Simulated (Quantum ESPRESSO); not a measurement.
**Quadrupole interaction in Cs2KLuCl6**

```
Cs2KLuCl6
1.0
    0.00000     5.61882     5.61882
    5.61882     0.00000     5.61882
    5.61882     5.61882     0.00000
K Cs Lu Cl
1 2 1 6
Direct
  0.50000   0.50000   0.50000
  0.75000   0.75000   0.75000
  0.25000   0.25000   0.25000
  0.00000   0.00000   0.00000
  0.76989   0.23011   0.23011
  0.23011   0.76989   0.76989
  0.23011   0.76989   0.23011
  0.76989   0.23011   0.76989
  0.23011   0.23011   0.76989
  0.76989   0.76989   0.23011
```
The cell comes from the Materials Project (a computed structure). It is Cs2KLuCl6 in Fm-3m; whether this form has been observed was not checked. Stability against distortions was not tested. Forces on the atoms reach 0.23 eV/Å at this level. The run has no spin polarisation.

Computed: field gradients by PBE PAW (JTH datasets; density from pw.x of a modified build of Quantum ESPRESSO, gradients reconstructed from it by a script), 25 Ha, k-mesh 4×4×4 through Γ.

```json
[
 {"site": "K (atom 1)", "site symmetry": "m-3m", "Vzz (a.u.)": "0", "η_Q": "–", "∣C_Q∣ (MHz)": "0 (³⁹K)"},
 {"site": "Cs (atoms 2, 3)", "site symmetry": "-43m", "Vzz (a.u.)": "0", "η_Q": "–", "∣C_Q∣ (MHz)": "0 (¹³³Cs)"},
 {"site": "Lu (atom 4)", "site symmetry": "m-3m", "Vzz (a.u.)": "0", "η_Q": "–", "∣C_Q∣ (MHz)": "0 (¹⁷⁵Lu)"},
 {"site": "Cl (atoms 5, 6, 7, 8, 9, 10)", "site symmetry": "4mm", "Vzz (a.u.)": "0.415", "η_Q": "0.00", "∣C_Q∣ (MHz)": "7.97 (³⁵Cl)"}
]
```

Quadrupole moments taken as inputs (sizes, barn, from the tables of PySCF and pymatgen): ³⁹K 0.0585, ¹³³Cs 0.00343, ¹⁷⁵Lu 3.49, ³⁵Cl 0.0817.

Convention: |Vzz| is the largest principal value, η_Q = (Vxx − Vyy)/Vzz, |C_Q| = |eQVzz/h|. Cores are frozen. Against all-electron runs on small test molecules, this scheme's |Vzz| missed by −3 to −9 % on Cl. Static lattice: thermal averaging is not included.
